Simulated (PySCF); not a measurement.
Gas-phase reaction: 4 TaCl3NH + 3 Cl2 = 2 TaCl4NH2 + N2 + 2 TaCl5

Energies from PySCF, thermal terms from the rigid-rotor harmonic-oscillator model, ideal gas at 1 bar. † marks an energy on the PBE0/def2-TZVP geometry and frequencies; other levels use their own. MP2 freezes the core. All species are closed-shell singlets. Ta: scalar-relativistic def2 core potential, no spin-orbit coupling. TaCl3NH, TaCl4NH2: computed as isolated molecules; such fragments, hydroxides, amides, oligomers or adducts are transient or little studied in the gas. MP2 isn't extrapolated to the basis-set limit; its ΔH°(298 K) is -977.6 kJ in def2-SVP and -943.5 kJ in def2-TZVPP. The harmonic model lacks anharmonicity and excited electronic states, which grow with temperature; levels with a mode under 35 cm⁻¹ are left out. Soft modes under 120 cm⁻¹ make the harmonic entropy rough for TaCl3NH, TaCl4NH2, TaCl5.

```csv
level,"ΔE electronic, kJ","ΔH°(298 K), kJ","ΔS°(298 K), J/K","ΔG°(600 K), kJ"
BLYP/def2-TZVP†,-879,-861,-312,-676
M06-2X/def2-TZVP†,-972,-953,-312,-769
MP2/def2-SVP†,-996,-978,-312,-793
PBE/def2-SVP,-1022,-1004,-314,-819
PBE0/def2-TZVP,-959,-941,-312,-756
ωB97X-V/def2-TZVP†,-986,-968,-312,-783
```
ΔH° is lowest at PBE/def2-SVP and highest at BLYP/def2-TZVP†. No reference value is set beside these.
